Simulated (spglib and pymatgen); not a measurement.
**Ho2ZrS5: a form to analyse**

Data:

```
Ho2ZrS5
1.0
   11.55825     0.00000     0.00000
    0.00000     7.70784     0.00000
    0.00000     0.00000     7.23651
Ho Zr S
8 4 20
Direct
  0.67943   0.49714   0.51961
  0.32057   0.50286   0.48039
  0.82057   0.50286   0.01961
  0.17943   0.49714   0.98039
  0.17943   0.00286   0.98039
  0.82057   0.99714   0.01961
  0.32057   0.99714   0.48039
  0.67943   0.00286   0.51961
  0.50577   0.75000   0.07772
  0.49423   0.25000   0.92228
  0.99423   0.25000   0.57772
  0.00577   0.75000   0.42228
  0.40418   0.96318   0.83963
  0.59582   0.03682   0.16037
  0.09582   0.03682   0.33963
  0.90418   0.96318   0.66037
  0.90418   0.53682   0.66037
  0.09582   0.46318   0.33963
  0.59582   0.46318   0.16037
  0.40418   0.53682   0.83963
  0.68190   0.75000   0.83024
  0.31810   0.25000   0.16976
  0.81810   0.25000   0.33024
  0.18190   0.75000   0.66976
  0.50252   0.75000   0.44991
  0.49748   0.25000   0.55009
  0.99748   0.25000   0.94991
  0.00252   0.75000   0.05009
  0.29138   0.75000   0.19208
  0.70862   0.25000   0.80792
  0.20862   0.25000   0.69208
  0.79138   0.75000   0.30792
```

Task: What is the symmetry of this crystal? Give space group, standard cell and sites.

Result: Orthorhombic, point group mmm, Pearson symbol oP32; the primitive cell holds 32 atoms. Sites, in one of the equivalent choices of origin:

Space group Pnma (No. 62); a = 11.558 Å, b = 7.708 Å, c = 7.237 Å, α = β = γ = 90.00°

| atom | site | symmetry | x | y | z |
|---|---|---|---|---|---|
| Ho | 8d | 1 | 0.1794 | 0.0029 | 0.9804 |
| Zr | 4c | .m. | 0.0058 | 0.7500 | 0.4223 |
| S | 8d | 1 | 0.0958 | 0.0368 | 0.3396 |
| S | 4c | .m. | 0.3181 | 0.2500 | 0.1698 |
| S | 4c | .m. | 0.0025 | 0.7500 | 0.0501 |
| S | 4c | .m. | 0.2086 | 0.2500 | 0.6921 |

Structure: Materials Project mp-1199431, relaxed with DFT. Worked out with spglib and pymatgen to 0.01 Å.
